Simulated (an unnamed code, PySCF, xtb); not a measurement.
Isomers of C5H12: 1 is CC(C)(C)C, 2 is CCC(C)C; one conformer of each (the lowest of an xTB search), B3LYP-D3(BJ)/def2-TZVP minima.
Isomer 1 (charge 0, multiplicity 1):
```xyz
17

C      1.310    -0.036    -0.796
C      0.000     0.000     0.000
C      0.106    -0.948     1.201
C     -1.158    -0.444    -0.901
C     -0.257     1.428     0.497
H      2.154     0.275    -0.176
H      1.262     0.634    -1.659
H      1.517    -1.043    -1.165
H      0.925    -0.653     1.861
H     -0.816    -0.943     1.786
H      0.291    -1.974     0.875
H     -1.001    -1.461    -1.269
H     -1.255     0.214    -1.768
H     -2.106    -0.426    -0.358
H      0.555     1.771     1.141
H     -0.339     2.125    -0.340
H     -1.186     1.481     1.070
```
Isomer 2 (charge 0, multiplicity 1, Z-matrix in Å and degrees):
```
C
H 1 1.0972
C 1 1.5289 2 107.92
H 3 1.0920 1 111.33 2 60.42
H 3 1.0921 4 107.97 1 122.50
H 3 1.0938 4 107.66 5 116.04
C 1 1.5294 2 107.92 3 119.48
H 7 1.0905 1 112.09 2 57.71
H 7 1.0919 8 107.60 1 122.21
H 7 1.0941 8 107.84 9 115.89
C 1 1.5341 2 107.49 3 -119.20
H 11 1.0944 1 108.40 2 66.28
H 11 1.0961 12 106.07 1 -116.56
C 11 1.5265 12 108.96 13 -117.92
H 14 1.0910 11 111.93 12 173.92
H 14 1.0915 15 107.41 11 122.09
H 14 1.0931 15 107.67 16 115.69
```

No zero-point or thermal terms.

Rows in 6-31G* carry no dispersion term and start afresh at each structure (6-31G* with six Cartesian d functions).

The values were computed with the unnamed code (Gaussian basis) for Hartree–Fock, density functionals and correlated methods; PySCF for 6-31G* rows, the dispersion terms; xtb for the GFN methods. Values without a source in brackets are computed.

One of these levels gives 1.24 kcal/mol for the electronic energy of isomer 2 less that of isomer 1. Which?
A) BP86/6-31G*
B) PBE-D3(BJ)/def2-TZVPP
C) GFN2-xTB

A, BP86/6-31G*. The others give 3.25 (GFN2-xTB), 1.95 (PBE-D3(BJ)/def2-TZVPP)

The unnamed code is a program for electronic structure.
